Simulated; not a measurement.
A user runs the unnamed code on V (P-1, 2 atoms in the cell) and asks whether the run is sound. The aim is a self-consistent single point with DFT, PBE, plane waves, default PAW files.

The input file:

Input for the unnamed code:
```yaml
# V
crystal:
  lattice:
    - [-2.36640300, 2.36640300, 1.29113800]
    - [2.36640300, -2.36640300, 1.29113800]
    - [2.36640300, 2.36640300, -1.29113800]
  atoms:
    - { symbol: V, position: [0.78539000, 0.30849400, 0.49354200], spin: 2.0 }
    - { symbol: V, position: [-0.03539000, -0.05849400, 0.00645800], spin: 2.0 }
basis:
  ecutrho_ratio: 1
kpoints:
  mp_grid:
    grid: [10, 10, 7]
hamiltonian:
  xc: pbe
  pseudopotentials:
    kind: paw
magnetization:
  spin_polarized: true
scf:
  occupations:
    method: gaussian
    width: 0.1 eV
output:
  forces: true
  eigenvalues: true
  stress: true
```

Output (repeated stretches shortened):

```
WARN basis.ecutwfc = 420 eV, the default
WARN basis.ecutrho_ratio = 1 (ecutrho = 420 eV) is below the records' recommended cutoff
settings of this run that can trade accuracy for cost: basis.ecutrho_ratio < 4. Do not mix this run's numbers with those of runs without the same settings …
WARN dft: RAYON_NUM_THREADS=1 ignored (pool sized by the plan → 1); use --threads N
Pseudopotentials: kind: paw
Pseudopotential: V, paw, valence charge 13
Crystal: 2 atoms, lattice volume = 28.921 Å³
Basis set: ecut = 420 eV, 541 PW (Γ), exchange–correlation on 36×36×36 points (8 copies of the dense FFT grid, shifted against one another)
Bands: 19, of which v1, the nominal top of the filled ones, is band 13 counted from 1 (12 counted from 0)
Symmetry: 2 space group operations
Space group: P-1 (ITA 2), of the structure as read, at distance tolerance 3.1e-5 Å
Magnetic group: BNS 2.4 (UNI 4), of the structure as read, at distance tolerance 3.1e-5 Å
k-points: 352 of 700
Initial density: superposition of atomic densities (chi_scale 0.1, normalization cell)
Starting moments: Σ|m| = 4 μB on 2 of 2 sites
Initial wavefunctions: pseudopotential atomic-orbital guess
Eigensolver: davidson
Functional: x = pbe(κ = 0.804, μ = 0.2195149727645171), c = pbe(β = 0.06672455060314922)
SCF iter   1: F=—  HF=-5824.696941 eV  |F-HF|=—  |Δ(HF+E_count)|=         —  Δρ=1.52e-1 (↑1.52e-1 ↓9.66e-2)  dr2=1.32e0  dr2_m=3.89e0  M=0.557 μB ∫|m|=0.622 μB  β_m=0.30  ethr=3.10e-3  ⟨swp⟩=3.8  Hψ=48034  notcnv=0
Mixer restart at iter 1: flushing history
all-band conjugate gradients solve this SCF's bands
preconditioner: auto → none
   [... lines left out ...]
SCF iter  14: F=—  HF=-5824.210565 eV  |F-HF|=—  |Δ(HF+E_count)|=  8.37e-11  Δρ=4.08e-7 (↑3.41e-7 ↓4.08e-7)  dr2=2.11e-11  dr2_m=3.08e-11  M=0.000 μB ∫|m|=0.000 μB  β_m=0.86  ethr=2.67e-12  ⟨swp⟩=5.0  Hψ=47204  notcnv=0
SCF iter  15: F=-5824.210565 eV  HF=-5824.210565 eV  |F-HF|=9.09e-13  |Δ(HF+E_count)|=  1.18e-10  Δρ=1.69e-7 (↑1.53e-7 ↓1.69e-7)  dr2=9.85e-12  dr2_m=3.71e-12  M=-0.000 μB ∫|m|=0.000 μB  ethr=1.00e-12  ⟨swp⟩=2.0  Hψ=25337  notcnv=0
SCF 1 converged in 15 iterations: F = -5824.210565 eV  dr2 = 9.85e-12
WARN: the starting moments were not kept: the SCF closed with an absolute magnetisation of 5.4e-6 μB, where they sum to 4 μB in size (2 sites) …
   [... lines left out ...]
Absolute magnetization: 0.0000 μB (∫|ρ↑−ρ↓|, with the PAW one-centre terms)
Free energy (F): -5824.210565 eV
Fermi energy:    15.522599 eV
   [... lines left out ...]
  P = ⅓ Tr σ = 7.7647 GPa (77.647 kbar)
  The stress holds the Pulay correction, which leaves out the density cutoff's part. Without it, at fixed plane waves, as pw.x and ABINIT print it …
settings of this run that can trade accuracy for cost: basis.ecutrho_ratio < 4. Do not mix this run's numbers with those of runs without the same settings …
```

**Question.** Is anything amiss in this input, and did it matter?

**Answer.** The run is not sound. The fault is a density cutoff or grid that is too coarse. The density and potential grid has to resolve products of orbitals and any augmentation charge. To fix it, restore the density cutoff. The run converged in 15 iterations without an error; against the sound input the free energy goes down by 236 meV/atom, the pressure goes from -2.25 to 7.76 GPa and the largest force goes from 1.144 to 1.294 eV/Å. The full log also holds (shortened here): “WARN basis.ecutrho_ratio = 1 (ecutrho = 420 eV) is below the records' recommended cutoff”. At a fixed set of plane waves, without the program's Pulay estimate, the pressure is 7.38 GPa against -2.33 GPa.

An input that runs soundly differs in these lines (not the only fix; some lines may just follow from the change or write a value another way):
```diff
-basis:
-  ecutrho_ratio: 1
```

With that input, the run converged in 14 iterations: free energy E − TS (on the zero of these files) -5823.7387 eV; Fermi level (on the code's own zero) 15.50 eV; pressure -2.25 GPa; largest force (vector length) 1.144 eV/Å; size of the cell's spin moment 0.00 μB (DFT, PBE, plane waves, default PAW files).

On the sound input: the starting cell was generated: these elements placed on a structure prototype, without a prior relaxation; it need not be a known phase or ordering of this composition. Its atoms were displaced at random. The starting moments vanished: the run ended non-magnetic, which need not be the lowest state. The program warned that a starting moment was not kept. Forces in this geometry exceed 1 eV/Å. The unnamed code's pressure includes its estimate of the finite-basis (Pulay) stress.
